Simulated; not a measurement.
Several starts with the same atoms were relaxed. [dimethyl diselenide]+. Multiplicity 2 throughout.

Start A:

```xyz
10

C      1.9629    -1.4635     0.1895
Se     0.9722     0.1936     0.6026
Se    -0.9518    -0.1864    -0.5829
C     -1.9770     1.4564    -0.1952
H      3.0025    -1.2874     0.4496
H      1.8709    -1.6714    -0.8724
H      1.5646    -2.2864     0.7766
H     -1.3598     2.0706     0.4571
H     -2.9087     1.1941     0.3031
H     -2.1759     1.9807    -1.1277
```
Charge +1, spin multiplicity 2.

Method: B3LYP (VWN5)-D3(BJ)/def2-TZVP, unrestricted.

```csv
,start,first stationary point,final structure,"point group; torsions C1-Se2-Se3-C4, Se2-Se3-C4-H8 (°)",ΔE (kcal/mol)
A,"torsions set: C1-Se2-Se3-C4 = 180 deg, Se2-Se3-C4-H8 = 0 deg",minimum,same bonds,"C2h; 180, 61",0.0
B,"torsions set: C1-Se2-Se3-C4 = 0 deg, Se2-Se3-C4-H8 = 120 deg",minimum,same bonds,"C2v; 0, -180",2.4
C,"torsions set: C1-Se2-Se3-C4 = 0 deg, Se2-Se3-C4-H8 = 0 deg",minimum,same bonds,"C2v; 0, 62",2.4
D,reference geometry (rough parent molecule geometry),minimum,same bonds,"C2h; 180, 180",0.0
E,"torsions set: C1-Se2-Se3-C4 = 90 deg, Se2-Se3-C4-H8 = 180 deg",minimum,same bonds,"C2h; 180, 180",0.0
F,flat 2D drawing taken as the geometry,minimum,same bonds,"C2h; 180, -61",0.0
G,"torsions set: C1-Se2-Se3-C4 = 120 deg, Se2-Se3-C4-H8 = 60 deg",minimum,same bonds,"C2h; 180, 61",0.0
H,"torsions set: C1-Se2-Se3-C4 = 0 deg, Se2-Se3-C4-H8 = 60 deg",minimum,same bonds,"C2v; 0, 62",2.4
```

ΔE is the electronic energy of the final structure above the lowest one found. Bonds are judged by distance (1.2 times the sum of covalent radii, 1.32 for bridging hydrogen, 1.5 where pieces are held stiffly; atoms across a flat four-ring of two O, N, S or halogen bridges, and doubly bridged s-block atoms, are not joined). These are local relaxations, not a global search.
F: The run left the plane of its flat start without a push: numerical noise or an electronic solution of lower symmetry broke it.
